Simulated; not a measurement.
Related cells compared by their density of states at the Fermi level.

Cell A: a supercell of 72 sites of MgH2 (rutile, P4₂/mnm) with Li on a Mg site (6 H at 1.92–2.00 Å); an odd number of electrons; spin state with PBE: no moments, k-point mesh 3×3×3.
```xyz
72
Lattice="9.0325 0.0000 0.0000 0.0000 9.0325 0.0000 0.0000 0.0000 9.0392" Properties=species:S:1:pos:R:3 pbc="T T T"
Mg     2.2540     2.2623     1.5065
Mg     0.0000     0.0000     0.0055
H      3.1771     3.1185     0.0063
H      1.3978     1.3391     0.0063
H      3.6353     0.8809     1.5065
H      0.8850     3.6312     1.5065
Mg     2.2456     2.2706     4.5139
Mg     0.0000     0.0000     3.0076
H      3.1771     3.1185     3.0068
H      1.3978     1.3391     3.0068
H      3.6279     0.8883     4.5165
H      0.9074     3.6089     4.4945
Mg     2.2456     2.2706     7.5383
Mg     0.0000     0.0000     6.0261
H      3.1934     3.1047     6.0261
H      1.4115     1.3228     6.0261
H      3.6279     0.8883     7.5357
H      0.9074     3.6089     7.5578
Mg     2.2671     6.7833     1.5065
Mg     0.0000     4.5162    -0.0366
H      3.1394     7.6556    -0.0143
H      1.3759     5.8922     0.0174
H      3.6227     5.3913     1.5065
H      0.8750     8.1390     1.5065
Mg     2.2320     6.7482     4.5301
Mg     0.0000     4.5162     3.0497
H      3.1394     7.6556     3.0273
H      1.3759     5.8922     2.9957
H      3.6065     5.3744     4.5187
H      0.8582     8.1227     4.5187
Mg     2.2320     6.7482     7.5221
Li     0.0000     4.5162     6.0261
H      3.1437     7.6600     6.0261
H      1.3553     5.8716     6.0261
H      3.6065     5.3744     7.5335
H      0.8582     8.1227     7.5335
Mg     6.7654     2.2492     1.5065
Mg     4.5162     0.0000    -0.0010
H      7.6565     3.1403     0.0174
H      5.8931     1.3769    -0.0143
H      8.1574     0.8935     1.5065
H      5.4097     3.6412     1.5065
Mg     6.8005     2.2842     4.5301
Mg     4.5162     0.0000     3.0141
H      7.6565     3.1403     2.9957
H      5.8931     1.3769     3.0273
H      8.1743     0.9097     4.5187
H      5.4260     3.6580     4.5187
Mg     6.8005     2.2842     7.5221
Mg     4.5162     0.0000     6.0261
H      7.6771     3.1609     6.0261
H      5.8887     1.3725     6.0261
H      8.1743     0.9097     7.5335
H      5.4260     3.6580     7.5335
Mg     6.7785     6.7702     1.5065
Mg     4.5162     4.5162     0.0055
H      7.6347     7.6933     0.0063
H      5.8554     5.9140     0.0063
H      8.1474     5.4012     1.5065
H      5.3971     8.1516     1.5065
Mg     6.7869     6.7618     4.5139
Mg     4.5162     4.5162     3.0076
H      7.6347     7.6933     3.0068
H      5.8554     5.9140     3.0068
H      8.1251     5.4236     4.4945
H      5.4046     8.1441     4.5165
Mg     6.7869     6.7618     7.5383
Mg     4.5162     4.5162     6.0261
H      7.6210     7.7097     6.0261
H      5.8390     5.9277     6.0261
H      8.1251     5.4236     7.5578
H      5.4046     8.1441     7.5357
```

Cell B: a supercell of 72 sites of MgH2 (rutile, P4₂/mnm) with two times Li on a Mg site (6 H at 1.93–1.99 Å); Li on a Mg site (6 H at 1.91–1.97 Å); the closest two of these centres are 5.5 Å apart, the farthest 6.4 Å; an odd number of electrons; spin state with PBE: net moment 1.2 μB a cell, k-point mesh 3×3×3.
```yaml
crystal:
  lattice:
    - [9.03246, 0.00000, 0.00000]
    - [0.00000, 9.03246, 0.00000]
    - [0.00000, 0.00000, 9.03919]
  atoms:
    - { symbol: Mg, position: [0.25000, 0.25000, 0.17138] }
    - { symbol: Li, position: [0.00032, 0.00032, 0.00000] }
    - { symbol: H, position: [0.34794, 0.34794, 0.00000] }
    - { symbol: H, position: [0.15206, 0.15206, 0.00000] }
    - { symbol: H, position: [0.40214, 0.09786, 0.16555] }
    - { symbol: H, position: [0.09786, 0.40214, 0.16555] }
    - { symbol: Li, position: [0.25000, 0.25000, 0.50000] }
    - { symbol: Mg, position: [0.00131, 0.00131, 0.32910] }
    - { symbol: H, position: [0.34957, 0.34957, 0.33313] }
    - { symbol: H, position: [0.15043, 0.15043, 0.33313] }
    - { symbol: H, position: [0.39991, 0.10009, 0.50000] }
    - { symbol: H, position: [0.10009, 0.39991, 0.50000] }
    - { symbol: Mg, position: [0.25000, 0.25000, 0.82862] }
    - { symbol: Mg, position: [0.00131, 0.00131, 0.67090] }
    - { symbol: H, position: [0.34957, 0.34957, 0.66687] }
    - { symbol: H, position: [0.15043, 0.15043, 0.66687] }
    - { symbol: H, position: [0.40214, 0.09786, 0.83445] }
    - { symbol: H, position: [0.09786, 0.40214, 0.83445] }
    - { symbol: Mg, position: [0.25000, 0.75000, 0.16666] }
    - { symbol: Mg, position: [0.99952, 0.50048, 0.00000] }
    - { symbol: H, position: [0.34923, 0.84903, 0.00000] }
    - { symbol: H, position: [0.15077, 0.65097, 0.00000] }
    - { symbol: H, position: [0.40064, 0.60233, 0.16771] }
    - { symbol: H, position: [0.09936, 0.89767, 0.16771] }
    - { symbol: Mg, position: [0.25000, 0.75000, 0.50000] }
    - { symbol: Mg, position: [0.00310, 0.49690, 0.33546] }
    - { symbol: H, position: [0.34748, 0.85029, 0.33404] }
    - { symbol: H, position: [0.15252, 0.64971, 0.33404] }
    - { symbol: H, position: [0.40516, 0.60242, 0.50000] }
    - { symbol: H, position: [0.09484, 0.89758, 0.50000] }
    - { symbol: Mg, position: [0.25000, 0.75000, 0.83334] }
    - { symbol: Mg, position: [0.00310, 0.49690, 0.66454] }
    - { symbol: H, position: [0.34748, 0.85029, 0.66596] }
    - { symbol: H, position: [0.15252, 0.64971, 0.66596] }
    - { symbol: H, position: [0.40064, 0.60233, 0.83229] }
    - { symbol: H, position: [0.09936, 0.89767, 0.83229] }
    - { symbol: Mg, position: [0.75000, 0.25000, 0.16666] }
    - { symbol: Mg, position: [0.50048, 0.99952, 0.00000] }
    - { symbol: H, position: [0.84903, 0.34923, 0.00000] }
    - { symbol: H, position: [0.65097, 0.15077, 0.00000] }
    - { symbol: H, position: [0.89767, 0.09936, 0.16771] }
    - { symbol: H, position: [0.60233, 0.40064, 0.16771] }
    - { symbol: Mg, position: [0.75000, 0.25000, 0.50000] }
    - { symbol: Mg, position: [0.49690, 0.00310, 0.33546] }
    - { symbol: H, position: [0.85029, 0.34748, 0.33404] }
    - { symbol: H, position: [0.64971, 0.15252, 0.33404] }
    - { symbol: H, position: [0.89758, 0.09484, 0.50000] }
    - { symbol: H, position: [0.60242, 0.40516, 0.50000] }
    - { symbol: Mg, position: [0.75000, 0.25000, 0.83334] }
    - { symbol: Mg, position: [0.49690, 0.00310, 0.66454] }
    - { symbol: H, position: [0.85029, 0.34748, 0.66596] }
    - { symbol: H, position: [0.64971, 0.15252, 0.66596] }
    - { symbol: H, position: [0.89767, 0.09936, 0.83229] }
    - { symbol: H, position: [0.60233, 0.40064, 0.83229] }
    - { symbol: Mg, position: [0.75000, 0.75000, 0.16647] }
    - { symbol: Li, position: [0.49968, 0.49968, 0.00000] }
    - { symbol: H, position: [0.84934, 0.84934, 0.00000] }
    - { symbol: H, position: [0.65066, 0.65066, 0.00000] }
    - { symbol: H, position: [0.90208, 0.59792, 0.16843] }
    - { symbol: H, position: [0.59792, 0.90208, 0.16843] }
    - { symbol: Mg, position: [0.75000, 0.75000, 0.50000] }
    - { symbol: Mg, position: [0.49869, 0.49869, 0.32910] }
    - { symbol: H, position: [0.84841, 0.84841, 0.33362] }
    - { symbol: H, position: [0.65159, 0.65159, 0.33362] }
    - { symbol: H, position: [0.90138, 0.59862, 0.50000] }
    - { symbol: H, position: [0.59862, 0.90138, 0.50000] }
    - { symbol: Mg, position: [0.75000, 0.75000, 0.83353] }
    - { symbol: Mg, position: [0.49869, 0.49869, 0.67090] }
    - { symbol: H, position: [0.84841, 0.84841, 0.66638] }
    - { symbol: H, position: [0.65159, 0.65159, 0.66638] }
    - { symbol: H, position: [0.90208, 0.59792, 0.83157] }
    - { symbol: H, position: [0.59792, 0.90208, 0.83157] }
```

All numbers come from an electronic-structure code, plane waves with PAW, the program's default PAW set, cutoff 420 eV. The structures are at rest with PBE, within the held lattices. Neutral cells; Fermi-Dirac smearing of at most 0.05 eV in the solids, energies taken to zero width. Larger cells are relaxed from a start prepared with the learned potential CHGNet, on a coarser mesh till forces fall under 0.03 eV/Å, which some starts already meet. The structures are the rest points that the relaxations reached, not proven lowest. Spin states are those reached from the starting moments, not proven ground states. Values are for these cell sizes. A dispersion term ran beside these levels; it doesn't touch the electrons. Both spins, broadened by a Gaussian of 0.2 eV on the run's mesh.

Predict the density of states at the Fermi level (states/eV per atom) of each cell with PBE.


| system | PBE |
|---|---|
| A | 0.17 |
| B | 0.24 |

With PBE the value of B exceeds that of A by 0.07 states/eV per atom.
